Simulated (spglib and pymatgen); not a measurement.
Simulated powder pattern, Co Kα, λ = 1.79026 Å (kinematic, ideal powder, no thermal factors, no anomalous dispersion; the 14 strongest lines at most, above 1 %, up to 2θ = 90°):

```json
[
 {"2θ (°)": "12.43", "I/Imax (%)": "100"},
 {"2θ (°)": "19.55", "I/Imax (%)": "36"},
 {"2θ (°)": "21.70", "I/Imax (%)": "11"},
 {"2θ (°)": "22.20", "I/Imax (%)": "21"},
 {"2θ (°)": "29.30", "I/Imax (%)": "19"},
 {"2θ (°)": "29.70", "I/Imax (%)": "14"},
 {"2θ (°)": "30.33", "I/Imax (%)": "20"},
 {"2θ (°)": "33.92", "I/Imax (%)": "12"},
 {"2θ (°)": "34.95", "I/Imax (%)": "13"},
 {"2θ (°)": "34.99", "I/Imax (%)": "12"},
 {"2θ (°)": "37.29", "I/Imax (%)": "28"},
 {"2θ (°)": "38.23", "I/Imax (%)": "28"},
 {"2θ (°)": "45.29", "I/Imax (%)": "19"},
 {"2θ (°)": "48.84", "I/Imax (%)": "14"}
]
```

Problem. Pick the candidate that matches the pattern.
(A) RbGeBiS4, P2₁/c (No. 14), a = 6.7194 Å, b = 6.9595 Å, c = 18.2905 Å, α = γ = 90.00°, β = 108.21°
(B) KGeBiS4, P2₁/c (No. 14), a = 6.6403 Å, b = 6.8442 Å, c = 17.3277 Å, α = γ = 90.00°, β = 107.38°
(C) K2Hg3(GeS4)2, Aea2 (No. 41), a = 19.4156 Å, b = 9.7819 Å, c = 8.3928 Å, α = β = γ = 90.00°
(D) CsGeBiS4, P2₁/c (No. 14), a = 6.7032 Å, b = 7.0311 Å, c = 19.1921 Å, α = γ = 90.00°, β = 109.20°

Solution. B, KGeBiS4, P2₁/c (No. 14), a = 6.6403 Å, b = 6.8442 Å, c = 17.3277 Å, α = γ = 90.00°, β = 107.38°

Other candidates: K2Hg3(GeS4)2, DFT-relaxed, Materials Project mp-17792; RbGeBiS4, DFT-relaxed, Materials Project mp-559227; CsGeBiS4, DFT-relaxed, Materials Project mp-553970.

Structure: Materials Project mp-866646, relaxed with DFT. By spglib and pymatgen, symprec 0.01 Å.
